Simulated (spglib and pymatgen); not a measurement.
The cell below is in an arbitrary setting: basis, origin, orientation and order of atoms are not standard.

```xyz
4
Lattice="-7.4152 -7.4152 -7.4152 3.7076 3.7076 0.0000 0.0000 -3.7076 3.7076" Properties=species:S:1:pos:R:3 pbc="T T T"
Mg    -2.0254    -4.6026    -0.5139
Mg    -0.1716    -2.7488     1.3399
Mg    -5.7330    -8.3102    -4.2215
Pr    -3.8792    -6.4564    -2.3677
```

Find the space group, the conventional cell and the occupied Wyckoff positions.

Cubic, point group m-3m, Pearson symbol cF16; the primitive cell holds 4 atoms. Sites, in one of the equivalent choices of origin:

Space group Fm-3m (No. 225); a = 7.415 Å, b = 7.415 Å, c = 7.415 Å, α = 90.00°, β = 90.00°, γ = 90.00°

| atom | site | symmetry | x | y | z |
|---|---|---|---|---|---|
| Pr | 4a | m-3m | 0.0000 | 0.0000 | 0.0000 |
| Mg | 4b | m-3m | 0.5000 | 0.5000 | 0.5000 |
| Mg | 8c | -43m | 0.2500 | 0.2500 | 0.2500 |

Coordinates from mp-428 of the Materials Project (computed, not measured). Analysis: spglib and pymatgen, 0.01 Å.
